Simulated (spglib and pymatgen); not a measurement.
```cif
data_C2Ga2Na4O14P2
_chemical_formula_sum 'Na4 Ga2 P2 C2 O14'
_space_group_name_H-M_alt 'P21/m'
_space_group_IT_number 11
_space_group_name_Hall '-P 2yb'
_cell_length_a 5.17518
_cell_length_b 6.52562
_cell_length_c 8.96434
_cell_angle_alpha 90.000
_cell_angle_beta 90.466
_cell_angle_gamma 90.000
loop_
_atom_site_label
_atom_site_type_symbol
_atom_site_symmetry_multiplicity
_atom_site_Wyckoff_symbol
_atom_site_fract_x
_atom_site_fract_y
_atom_site_fract_z
_atom_site_occupancy
Na1 Na 4 f 0.76690 0.00310 0.22790 1
Ga1 Ga 2 e 0.22180 0.75000 0.35170 1
P1 P 2 e 0.28550 0.25000 0.42730 1
C1 C 2 e 0.26900 0.75000 0.07720 1
O1 O 2 e 0.69950 0.25000 0.06190 1
O2 O 2 e 0.04350 0.75000 0.14250 1
O3 O 2 e 0.46480 0.75000 0.17430 1
O4 O 4 f 0.21210 0.05850 0.33500 1
O5 O 2 e 0.14420 0.25000 0.58020 1
O6 O 2 e 0.58600 0.25000 0.45870 1
```

### Question
How many optical modes are there at Γ, of which symmetry, and which show in IR and Raman spectra?

### Answer
Point group 2/m, 24 atoms in the primitive cell, 72 modes. Γ = 22Ag + 14Bg + 14Au + 22Bu. Acoustic: Au + 2Bu. IR active: 13Au + 20Bu. Raman active: 22Ag + 14Bg. Silent: none. (Labels as in phonopy's character tables, standard setting.)

The structure is the DFT-relaxed one (GGA, GGA+U or r2SCAN) of Materials Project entry mp-768120. By spglib and pymatgen, symprec 0.01 Å.
